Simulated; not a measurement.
Eight cases of bond dissociation energy of first-row species (electronic energies, kJ/mol), geometries: B3LYP-D3(BJ)/def2-TZVP. Functionals by the program in def2-TZVPD; columns hold the difference against the high level (AFQMC by cisd_afqmc): A = CCSD(T)/CBS(cc-pVTZ,cc-pVQZ) + [CCSDT(Q) - CCSD(T)]/cc-pVDZ + core + X2C. The cases were drawn at random from those of this class that have a high level and all functionals, leaving out states under which another spin lies or may lie. Left out are anions, K, Ca, elements past Kr, ionisation of Li, Na and Mg, pi-pi* triplets of linear molecules and other triplets made from a closed-shell parent. Runs that doubt their state, and full CI more than 15 mEh from coupled cluster, are set aside; a case stays where another high level and all functionals remain. AFQMC serves as high level only in triple zeta or larger, with a steady walk, a bar under 0.8 kcal/mol and agreement with other high levels or trials where they ran; where none ran, an unstable determinant or (outside 3d species) a high T1 diagnostic also bars it, so strongly correlated cases are thinned. No case was kept or dropped by the size of a functional's miss. Each difference is the functional minus the high level; affinities count positive where energy is released, gaps as the second state minus the first. UHF or UKS for unpaired electrons; spin-orbit terms are left out. CBS(X,Y): correlation extrapolated as X^-3, Hartree-Fock from the larger set. A bracket is a step between two methods taken in the basis named. The functionals are non-relativistic, so their misses hold any scalar relativity. '+ core + X2C': CCSD(T) terms for core correlation (cc-pwCVTZ) and scalar relativity (cc-pVTZ-DK). Where a partner has so few electrons that a lower coupled-cluster level is exact, that level stands in. The UHF reference of C3H5 ([CH2]C=C, doublet) is spin-contaminated (<S^2> up to 0.20 over the pure value in the sets run). The UHF reference of CN ([C]#N, doublet) is spin-contaminated (<S^2> up to 0.37 over the pure value in the sets run). The UHF reference of C3H3 (C#C[CH2], doublet) is spin-contaminated (<S^2> up to 0.21 over the pure value in the sets run). The UHF reference of C2H4NO ([CH2]C(N)=O, doublet) is spin-contaminated (<S^2> up to 0.05 over the pure value in the sets run).

| case | level | value |
|---|---|---|
| C3H8 (propane, SMILES CCC) → C2H5 (SMILES [CH2]C, doublet) + CH3 (SMILES [CH3], doublet) | A | 402.1 |
| C4H5N (SMILES C=CCC#N) → C3H5 (SMILES [CH2]C=C, doublet) + CN (SMILES [C]#N, doublet) | A | 458.4 |
| C3H4O (SMILES C#CCO) → C3H3 (SMILES [CH2]C#C, doublet) + HO (SMILES [OH], doublet) | A | 363.6 |
| C3H8O (methoxyethane, SMILES CCOC) → C2H5O (SMILES [CH2]OC, doublet) + CH3 (SMILES [CH3], doublet) | A | 392.6 |
| C2H5NO (SMILES CC(N)=O) → C2H4NO (SMILES [CH2]C(N)=O, doublet) + H (doublet) | A | 444.1 |
| C4H5N (cyclopropanecarbonitrile, SMILES C1(CC1)C#N) → CN (SMILES [C]#N, doublet) + C3H5 (SMILES [CH]1CC1, doublet) | A | 562.7 |
| CF4 (tetrafluoromethane, SMILES FC(F)(F)F) → CF3 (SMILES F[C](F)F, doublet) + F (doublet) | A | 556.8 |
| H3BO3 (SMILES OB(O)O) → H2BO3 (SMILES [O]B(O)O, doublet) + H (doublet) | A | 530.7 |

Predict the difference of PBE, wB97M-V, r2SCAN for each case and sum up.


```
case                                                                                                                  PBE  wB97M-V  r2SCAN
------------------------------------------------------------------------------------------------------------------  -----  -------  ------
C3H8 (propane, SMILES CCC) → C2H5 (SMILES [CH2]C, doublet) + CH3 (SMILES [CH3], doublet)                            -12.2      0.1   -40.0
C4H5N (SMILES C=CCC#N) → C3H5 (SMILES [CH2]C=C, doublet) + CN (SMILES [C]#N, doublet)                               -11.4     26.0   -26.8
C3H4O (SMILES C#CCO) → C3H3 (SMILES [CH2]C#C, doublet) + HO (SMILES [OH], doublet)                                  -12.4     -5.8   -41.8
C3H8O (methoxyethane, SMILES CCOC) → C2H5O (SMILES [CH2]OC, doublet) + CH3 (SMILES [CH3], doublet)                  -17.0     -2.3   -37.5
C2H5NO (SMILES CC(N)=O) → C2H4NO (SMILES [CH2]C(N)=O, doublet) + H (doublet)                                        -20.2     -3.1   -25.9
C4H5N (cyclopropanecarbonitrile, SMILES C1(CC1)C#N) → CN (SMILES [C]#N, doublet) + C3H5 (SMILES [CH]1CC1, doublet)   -8.6     26.6   -19.1
CF4 (tetrafluoromethane, SMILES FC(F)(F)F) → CF3 (SMILES F[C](F)F, doublet) + F (doublet)                            -8.6     -2.5   -22.8
H3BO3 (SMILES OB(O)O) → H2BO3 (SMILES [O]B(O)O, doublet) + H (doublet)                                              -18.2    -11.6   -26.5
```
PBE: mean -13.6, mean absolute 13.6, median absolute 12.3, largest -20.2; wB97M-V: mean +3.4, mean absolute 9.7, median absolute 4.5, largest +26.6; r2SCAN: mean -30.1, mean absolute 30.1, median absolute 26.7, largest -41.8 kJ/mol. PBE lies above in 0 and below in 8 of the eight.
